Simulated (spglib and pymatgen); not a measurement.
Film: BaIBr, Pnma (No. 62), a = 8.8145 Å, b = 5.1243 Å, c = 10.1917 Å, α = β = γ = 90.00°.

Substrate: Si, Fd-3m, origin choice 1 (No. 227), a = b = c = 5.4437 Å, α = β = γ = 90.00°; face (111).

### Question
Find a small coincidence cell for low-index faces of BaIBr on Si (111), and its misfit.

### Answer
Several could match; the one computed here: lattice matching after Zur and McGill, cells up to 250 Å², about 3 % in length and 1 % in angle, strain as put on the film; geometry alone, chemistry at the interface ignored.

```json
[
 {"film face": "(100)", "film meshes": "none", "substrate meshes": "–", "area (Å²)": "–", "side 1 (Å)": "–", "side 2 (Å)": "–", "angle (°)": "–", "strain 1 (%)": "–", "strain 2 (%)": "–"},
 {"film face": "(010)", "film meshes": "2", "substrate meshes": "14", "area (Å²)": "179.6", "side 1 (Å)": "10.18", "side 2 (Å)": "17.64", "angle (°)": "90.0", "strain 1 (%)": "-0.1", "strain 2 (%)": "+0.1"},
 {"film face": "(001)", "film meshes": "2", "substrate meshes": "7", "area (Å²)": "89.8", "side 1 (Å)": "10.18", "side 2 (Å)": "10.18", "angle (°)": "60.0", "strain 1 (%)": "-0.1", "strain 2 (%)": "-0.1"},
 {"film face": "(110)", "film meshes": "none", "substrate meshes": "–", "area (Å²)": "–", "side 1 (Å)": "–", "side 2 (Å)": "–", "angle (°)": "–", "strain 1 (%)": "–", "strain 2 (%)": "–"}
]
```

Si: Coordinates from mp-149 of the Materials Project (computed, not measured).

The structure is the DFT-relaxed one (GGA, GGA+U or r2SCAN) of Materials Project entry mp-1214491. By spglib and pymatgen, symprec 0.01 Å.
